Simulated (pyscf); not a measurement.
# Routes from H₂N–SiH(NH₂)–I + H₂S

Candidate steps break at most two bonds and form at most two. Each was searched with GFN2-xTB (tblite) first. Single points on ωB97X-D3(BJ)/def2-SVP structures (PySCF, gas phase). Energies: ωB97M-D3(BJ)/def2-TZVP, eV, from the separated reactants, singlet surface; ΔG‡ with ideal gas, 1 atm, RRHO with modes under 100 cm⁻¹ raised to 100, one conformer, R ln 2 for chiral ones without a mode under 150 cm⁻¹.

| products | type | ΔE‡ | ΔE | ΔG‡ 298 K | ΔG‡ 900 K | ν‡ (cm⁻¹) |
|---|---|---|---|---|---|---|
| H₂N–SiH(NH₂)–SH + HI | four-centre exchange | 0.84 | +0.27 | 1.40 | 2.43 | 135i |
| H₂N–Si(NH₂)(SH)–I + H₂ | four-centre exchange | 1.92 | -0.46 | 2.41 | 3.46 | 1260i |

Row 1: On the product side the descent ends in a complex, 0.18 eV under the separated species and 0.60 eV under the saddle at ωB97X-D3(BJ)/def2-TZVP. 

Plain bond fissions and candidates not yet searched are not listed, and one of them may be faster. Each barrier is that of the saddle found; lower ones may exist. Elements past Kr carry the def2 core potentials, without spin-orbit coupling.
